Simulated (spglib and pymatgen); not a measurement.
Space group P2₁2₁2₁ (No. 19); a = 5.955 Å, b = 7.668 Å, c = 10.189 Å, α = 90.00°, β = 90.00°, γ = 90.00°

| atom | site | symmetry | x | y | z |
|---|---|---|---|---|---|
| Sr | 4a | 1 | 0.4781 | 0.2492 | 0.2950 |
| V | 4a | 1 | 0.0149 | 0.0318 | 0.4181 |
| Tl | 4a | 1 | 0.0196 | 0.5855 | 0.4227 |
| O | 4a | 1 | 0.2400 | 0.4910 | 0.1636 |
| O | 4a | 1 | 0.4986 | 0.0502 | 0.0788 |
| O | 4a | 1 | 0.2531 | 0.0496 | 0.8328 |
| O | 4a | 1 | 0.0672 | 0.2532 | 0.4346 |

Problem. With the formal charges Sr +2, Tl +1, V +5, O -2, give the electrostatic site potentials and the Ewald energy per formula unit.

Solution. Ewald energy -254.61 eV per SrTlVO4 (-24566 kJ/mol). Potentials: Sr (4a) -20.64 V, V (4a) -51.86 V, Tl (4a) -10.01 V, O (4a at 0.240, 0.491, 0.164) 24.51 V, O (4a at 0.499, 0.050, 0.079) 24.67 V, O (4a at 0.253, 0.050, 0.833) 24.92 V, O (4a at 0.067, 0.253, 0.435) 25.22 V (zero of potential: the cell average). This is the point-charge term alone, without repulsion, polarisation or covalency.

The structure is the DFT-relaxed one (GGA, GGA+U or r2SCAN) of Materials Project entry mp-560156. Analysis: spglib and pymatgen, 0.01 Å.
